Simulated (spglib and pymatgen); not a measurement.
# Ca₂CrN₃: a form to analyse

Ca$_{2}$CrN$_{3}$: orthorhombic, a = 5.4585 Å, b = 10.4318 Å, c = 11.6137 Å, α = 90.00°, β = 90.00°, γ = 90.00°.

Problem. Give the spacings of the planes (2 1 -1) and (302) and the angle between them.

Solution. d(2 1 -1) = 2.575 Å, d(302) = 1.736 Å, angle between normals 33.5°; both lie in the zone [2 -7 -3].

Problem. Compute d for (111) and (-1 3 3) and their interplanar angle.

Solution. d(111) = 4.465 Å, d(-1 3 3) = 2.338 Å, angle between normals 80.2°; both lie in the zone [0 -1 1].

Problem. Give the spacings of the planes (102) and (1 3 -1) and the angle between them.

Solution. d(102) = 3.977 Å, d(1 3 -1) = 2.843 Å, angle between normals 77.8°; both lie in the zone [-2 1 1].

The structure is the DFT-relaxed one (GGA, GGA+U or r2SCAN) of Materials Project entry mp-1029550. Worked out with spglib and pymatgen to 0.01 Å.
